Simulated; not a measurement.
Si (diamond structure), cell Si64, with the crystal as the starting point [in the run: it stayed crystalline; mean temperature 843 K (target 840 K); density 2.25 g/cm³, volume +4 % from the start crystal's; mean pressure 0.4 GPa against a target of 0; Γ point only, which a denser mesh shifts by -0.6 GPa in pressure and 0.05 eV/Å in forces]. 

### Question
Sketch as numbers the mass-weighted velocity spectrum (vibrational or phonon density of states, unit area over THz) that PBE run with an electronic-structure code gives.

### Answer

```csv
f (THz),total
0.4,0.000
1.4,0.000
2.4,0.018
3.5,0.15
4.5,0.028
5.5,0.069
6.6,0.056
7.6,0.057
8.6,0.030
9.7,0.044
10.7,0.076
11.7,0.083
12.7,0.15
13.8,0.19
14.8,0.008
15.8,0.002
16.9,0.001
17.9,0.001
18.9,0.001
19.9,0.001
21.0,0.002
22.0,0.001
23.0,0.001
24.1,0.001
25.1,0.001
```
Each row is the mean over a bin 1.0 THz wide; the run resolves 0.5 THz. So small a cell holds few wavevectors, so the spectrum is spikier than the bulk's.
